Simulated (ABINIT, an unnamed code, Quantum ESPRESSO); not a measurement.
## Code comparison for PbBrF (P1, 6 atoms in the cell)

Self-consistent single point.

```
PbBrF
1.0
    4.18506     0.00000     0.00000
    0.00000     4.18506     0.00000
    0.00000     0.00000     7.66234
Pb Br F
2 2 2
Direct
  0.97602   0.52317   0.80846
  0.50347   0.01172   0.17919
  0.50457   0.98665   0.64816
  0.00816   0.51309   0.35639
  0.48375   0.47153   0.99898
  0.02402   0.99384   0.00882
```

All programs got the same cell, k-point mesh and kind of occupations (some realise fixed ones as a very narrow smearing) (in the unnamed code's words: kpoints.mp_grid.grid = 4 4 2; scf.occupations.method = fixed); potentials, basis and cutoffs are each program's usual ones.

```json
[
 {"code": "unnamed code", "model": "LDA (PW92), PAW files made with PBE", "pressure (GPa)": "-3.20", "largest force (eV/Å)": "0.502", "gap on the mesh (eV)": "2.323", "cutoff": "30.9 Ry"},
 {"code": "ABINIT", "model": "LDA (PW92), PAW (JTH v2.0 LDA PAW)", "pressure (GPa)": "-3.24", "largest force (eV/Å)": "0.497", "gap on the mesh (eV)": "2.314", "cutoff": "653 eV"},
 {"code": "Quantum ESPRESSO", "model": "LDA (PZ), GBRV 1.5 ultrasoft (LDA) pseudopotentials", "pressure (GPa)": "-3.30", "largest force (eV/Å)": "0.497", "gap on the mesh (eV)": "2.314", "cutoff": "40 Ry"}
]
```

Size of the force on each atom (eV/Å): Sizes of forces hide their directions.

| code | Pb1 | Pb2 | Br3 | Br4 | F5 | F6 |
|---|---|---|---|---|---|---|
| unnamed code | 0.197 | 0.485 | 0.267 | 0.249 | 0.492 | 0.502 |
| ABINIT | 0.198 | 0.488 | 0.265 | 0.247 | 0.490 | 0.497 |
| Quantum ESPRESSO | 0.190 | 0.466 | 0.268 | 0.251 | 0.488 | 0.497 |

Gaps are read on the mesh.

The spread over the programs that give each value: pressure within 0.10 GPa; largest force within 0.005 eV/Å; gap on the mesh within 0.009 eV.

The starting cell comes from a database of computed structures (which also holds hypothetical and non-ambient phases and stackings), without a prior relaxation at this level. Its atoms were displaced at random from the sites of space group no. 129. On the unnamed code's run: Spin-orbit coupling is off. In the base run, with a pressure of about -3 GPa the cell is away from its equilibrium volume at this level.

Why do the programs differ, and what cannot be compared?

Differences of this kind can come from the potentials, where these differ, and from what each basis and cutoff leave unconverged. The zero of total energies and Fermi levels follows the potentials and each program's conventions, so they are not compared here. The unnamed code's pressure is given at a fixed set of plane waves, as the other plane-wave codes print theirs; with its correction for the finite basis it is -3.03 GPa. The same LDA comes in different parametrisations, which differ slightly.

The unnamed code is an electronic-structure program.

Keys are those of the unnamed code.
